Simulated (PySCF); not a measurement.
Gas-phase reaction: AlHCl₂ + NH₃ + HCl ⇌ AlCl₃.NH₃ + 2 H

Energies from PySCF, thermal terms from the rigid-rotor harmonic-oscillator model, ideal gas at 1 bar. † marks an energy on the PBE0/def2-TZVP geometry and frequencies; other levels use their own. MP2 and CCSD(T) freeze the core. Open shells (unrestricted): H (multiplicity 2); the rest are closed-shell singlets. Adducts (AlCl₃.NH₃) have no counterpoise correction, and HF, PBE, BLYP, B3LYP and PBE0 lack dispersion. AlHCl₂: computed as isolated molecules; such fragments, hydroxides, amides, oligomers or adducts are transient or little studied in the gas. MP2 isn't extrapolated to the basis-set limit. CCSD(T) isn't extrapolated to the basis-set limit.

```json
[
 {"level": "BLYP/def2-TZVP†", "ΔH°(298 K), kJ": "183"},
 {"level": "CCSD(T)/def2-SVP†", "ΔH°(298 K), kJ": "116"},
 {"level": "M06-2X/def2-TZVP†", "ΔH°(298 K), kJ": "[?]"},
 {"level": "MP2/def2-TZVPP†", "ΔH°(298 K), kJ": "111"},
 {"level": "PBE/def2-TZVP†", "ΔH°(298 K), kJ": "[?]"},
 {"level": "PBE0/def2-TZVP", "ΔH°(298 K), kJ": "[?]"},
 {"level": "r2SCAN/def2-TZVP†", "ΔH°(298 K), kJ": "126"},
 {"level": "ωB97M-V/def2-TZVP†", "ΔH°(298 K), kJ": "[?]"}
]
```

Q: Some entries are withheld; supply them.

A: 
- M06-2X/def2-TZVP†, ΔH°(298 K), kJ: 119
- PBE/def2-TZVP†, ΔH°(298 K), kJ: 143
- PBE0/def2-TZVP, ΔH°(298 K), kJ: 130
- ωB97M-V/def2-TZVP†, ΔH°(298 K), kJ: 136
